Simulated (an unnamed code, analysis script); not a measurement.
**Free-standing square Eu monolayer, spacing 3.816 Å: exchange couplings from spin spirals, by hand**

Spin spirals of a free-standing square Eu monolayer, spacing 3.816 Å were computed at several wavevectors. Derive the leading couplings by hand from a few of them, and predict one that is withheld.

Program: the unnamed code. Level of theory: PBE, PAW set soft_1. Results are calculated unless marked as measured.

### Step 1. Starting point

The cell holds 1 atom: 1 Eu. Its edges and angles: a = 3.816 Å, b = 3.816 Å, c = 14.000 Å, α = 90.0°, β = 90.0°, γ = 90.0°. An idealised lattice of chosen spacing, in vacuum. Vacuum lies along c.

### Step 2. One of the runs

File input.yaml:

```yaml
crystal:
  lattice:
    - [3.816, 0.0, 0.0]
    - [0.0, 3.816, 0.0]
    - [0.0, 0.0, 14.0]
  atoms:
    - { symbol: Eu, position: [0.0, 0.0, 0.5], spin: 7.19, spin_axis: [0.5, 0.0, 0.866025] }
kpoints:
  mp_grid: { grid: [16, 16, 1] }
hamiltonian:
  xc: pbe
  pseudopotentials: { kind: paw, paw: { folder: soft_1 } }
scf:
  occupations: { method: fermi_dirac, width: 0.1 }
  max_iter: 120
  convergence: { dr2_threshold: 1.0e-08 }
  lower_state_search: "off"
basis:
  ecutwfc: 420.0
magnetization:
  noncollinear: true
  spin_spiral: { q: [0.5, 0.5, 0.0] }
  spin_locking: { lock_directions: true }
checkpoint:
  read: start
```

Launch:

```
> dft run input.yaml --threads 1 --pin off --max-ram 2048MiB --backend cpu --events-out ev --progress --plain --runs-dir out
```

Numbers of over 12 decimals in the logs are rounded to 6 here.

Output:

```text
[...]
k-point 0: bands = [... 13 lower, -0.7900, -0.7813, -0.7703, -0.7549, 0.2324, 0.8034, 1.0590, 1.0800, ... 11 higher]
  k-point 1: bands = [... 13 lower, -0.7829, -0.7640, -0.7516, -0.4782, 0.1646, 0.7824, 0.8763, 1.0241, ... 11 higher]
  k-point 2: bands = [... 13 lower, -0.7755, -0.7582, -0.7370, -0.1288, 0.0937, 0.5358, 0.9096, 0.9444, ... 11 higher]
  k-point 255: bands = [... 13 lower, -0.7790, -0.7758, -0.7492, -0.7371, 0.3611, 0.6460, 0.9585, 1.2513, ... 11 higher]
[key lines of the parts left out:]
SCF converged after 20 iterations (18 of them on 26 bands)
Magnetization: |M| = 7.3051 μB,  M = (+3.3293, +0.0000, +6.5023) μB
Free energy (F): -8765.864263 eV
Fermi energy:    -0.074911 eV
```

Wall time 24 min (1 thread of Arm Neoverse V1, shared host); peak memory 1.8 GiB.

### Step 3. The energies

All runs are this input with another q; energies count from q = 0, for the one Eu atom of the cell, with the moments at 30° to the axis. The moment in the atom's sphere stays within 2 % of 7.19 μB.

| q (reciprocal lattice) | E(q) − E(0) (meV) |
| --- | --- |
| (0, 0.25, 0) | ? |
| (0, 0.5, 0) | 4.75 |
| (0.25, 0.5, 0) | 9.06 |
| (0.5, 0.5, 0) | 13.20 |
| (0.375, 0.375, 0) | 10.98 |
| (0.125, 0.125, 0) | 0.65 |

Wanted: the energy at q = (0, 0.25, 0).

### Step 4. The model

With E = −Σ J_ij e_i·e_j over ordered pairs of unit vectors, a spiral of cone angle θ has e_i·e_j = cos²θ + sin²θ cos(2π q·n) for atoms a lattice vector n apart. So E(q) − E(0) = sin²θ Σ_shells J_s c_s(q), with c_s(q) = Σ_n [1 − cos(2π q·n)] over the vectors of shell s, and sin²θ = 0.250.

The nearest 3 shells of Eu: 4 atoms at 3.82 Å, 4 atoms at 5.40 Å and 4 atoms at 7.63 Å.

| q | c_1 | c_2 | c_3 |
| --- | --- | --- | --- |
| (0, 0.25, 0) | 2 | 4 | 4 |
| (0, 0.5, 0) | 4 | 8 | 0 |
| (0.25, 0.5, 0) | 6 | 4 | 4 |
| (0.5, 0.5, 0) | 8 | 0 | 0 |
| (0.375, 0.375, 0) | 6.828 | 2 | 4 |
| (0.125, 0.125, 0) | 1.172 | 2 | 4 |

### Step 5. Solving for the couplings

3 wavevectors fix 3 couplings:

- 1 J_1 + 2 J_2 + 0 J_3 = 4.75 meV, at q = (0, 0.5, 0)
- 1.5 J_1 + 1 J_2 + 1 J_3 = 9.06 meV, at q = (0.25, 0.5, 0)
- 2 J_1 + 0 J_2 + 0 J_3 = 13.20 meV, at q = (0.5, 0.5, 0)

The solution is J_1 = 6.60 meV, J_2 = -0.925 meV and J_3 = 0.0850 meV. The other points test it:

| q | from the model (meV) | computed (meV) |
| --- | --- | --- |
| (0.375, 0.375, 0) | 10.89 | 10.98 |
| (0.125, 0.125, 0) | 1.56 | 0.65 |

At the withheld point, 0.5 × (6.60) + 1 × (-0.925) + 1 × (0.0850) = 2.46 meV.

### Step 6. An ordering temperature

In mean field, classical unit spins order at k_BT = (2/3) J(q*), where J(q) = J(0) − Σ J_s c_s(q) and q* makes it largest. Here J(0) = 4 × (6.60) + 4 × (-0.925) + 4 × (0.0850) = 23.0 meV. No wavevector on a grid of twelfths raises it, so q* = 0. T = 2 × 23.04 / (3 × 0.08617) = 178 K.

### Step 7. Results

```
predicted at the withheld point : 2.46 meV
computed there                  : 1.72 meV
J_1                             : 6.60 meV
J_2                             : -0.925 meV
J_3                             : 0.0850 meV
mean-field temperature by hand  : 178 K
```

What this shows: The model predicts 2.46 meV at the withheld point, and the run gave 1.72 meV, a miss of 5.6 % of the energy range. The points that fix the couplings were chosen among well-conditioned sets, weighing the miss at the visible test points against simple coefficients; there 3 shells miss by up to 0.91 meV, 6.9 % of the range. That is too much: this solution does not describe the spirals, and its couplings and temperature are no more than a scale. A least-squares fit of 3 shells to the points with a result, r.m.s. miss 0.31 meV, gives J_1 = 6.79, J_2 = -1.01 and J_3 = -0.430 meV and 166 K. In a sheet or chain isotropic couplings give no order above 0 K, so this temperature is only a scale. No spin–orbit coupling is included. Energies are free energies at a smearing of 0.1 eV, and with partly filled levels differences shift, at times strongly, as the smearing goes to zero. The cell was taken as built, with atoms unrelaxed. In doubt: the program's search for lower states was switched off, so a lower magnetic state than those reached may exist.

[Logs and program files are shortened in this print: banners, set-up blocks, solver, clock and traceback lines can be left out without a mark of their own.]

[Logs are printed without paths, hosts, clocks, repeated set-up lines and the standing remarks that a program may print on its own settings, such as how far it seeks lower states.]

[Hosts, paths, dates, database ids (printed as entryN), source tags and the programs' standing remarks are cut or masked in the printed files.]
